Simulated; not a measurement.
The gradient vanishes at this geometry of [Ga(Me)2(NH3)]+ (point group Cs).

```xyz
13

Ga    -0.6314     0.2203    -0.8086
C      1.2440     1.2291    -0.5422
H      1.7298     0.8410     0.3481
H      0.9959     2.2851    -0.4935
H      1.7020     0.9236    -1.4851
C     -1.1667     0.7301     1.2080
H     -2.0796     0.1339     1.2637
H     -1.3388     1.8021     1.1936
H     -0.3715     0.4119     1.8754
N     -0.0844    -1.8642    -0.6476
H     -0.9136    -2.4468    -0.5478
H      0.5316    -2.0869     0.1320
H      0.3827    -2.1793    -1.4958
```
Charge +1, spin multiplicity 3.

Q: A frequency calculation with PBE0/def2-TZVP, unrestricted follows. What does it show?

A: Minimum. Harmonic wavenumbers (cm⁻¹): 44, 66, 75, 115, 131, 158, 171, 314, 375, 569, 584, 629, 638, 662, 670, 978, 1118, 1295, 1385, 1389, 1414, 1426, 1648, 1656, 3063, 3064, 3203, 3205, 3240, 3242, 3457, 3563, 3564. At this level the state lies 68.7 kcal/mol above the end found at multiplicity 1. At this point <S²> = 2.01.
